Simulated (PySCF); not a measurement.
Gas-phase reaction: 2 GaHCl2 + 2 H2O = Ga2H6 + 4 Cl + O2

Method: PySCF energies plus ideal-gas RRHO corrections (1 bar). † marks an energy on the PBE0/def2-TZVP geometry and frequencies. CCSD(T) freezes the core. Open shells (unrestricted): Cl (multiplicity 2, electronic degeneracy 6), O2 (multiplicity 3); the rest are closed-shell singlets. Spin-orbit splitting is ignored; it lowers the true energy and changes the entropy of Cl. Ga: all electrons, no relativistic terms. GaHCl2, Ga2H6: computed as isolated molecules; such fragments, hydroxides, amides, oligomers or adducts are transient or little studied in the gas. CCSD(T) isn't extrapolated to the basis-set limit; its ΔH°(298 K) is 1510.9 kJ in def2-SVP and 1613.7 kJ in def2-TZVPP. The harmonic model lacks anharmonicity and excited electronic states, which grow with temperature; levels with a mode under 35 cm⁻¹ are left out.

ΔH° and ΔS° at 298 K: CCSD(T)/def2-SVP† 1511 kJ, 197 J/K; M06-2X/def2-TZVP† 1688 kJ, 197 J/K; PBE/def2-TZVP† 1614 kJ, 197 J/K; PBE0/def2-QZVP† 1636 kJ, 197 J/K.

### Question
With the heat capacities included, give log10 K (1 bar) at 600, 800, 1000, 1400, 1800 K from CCSD(T)/def2-SVP†, M06-2X/def2-TZVP†, PBE/def2-TZVP†, PBE0/def2-QZVP†.

### Answer
| T (K) | CCSD(T)/def2-SVP† | M06-2X/def2-TZVP† | PBE/def2-TZVP† | PBE0/def2-QZVP† |
|---|---|---|---|---|
| 600 | -121.1 | -136.6 | -130.1 | -132.1 |
| 800 | -88.1 | -99.7 | -94.8 | -96.3 |
| 1000 | -68.2 | -77.5 | -73.6 | -74.8 |
| 1400 | -45.4 | -52.0 | -49.2 | -50.0 |
| 1800 | -32.5 | -37.7 | -35.5 | -36.2 |
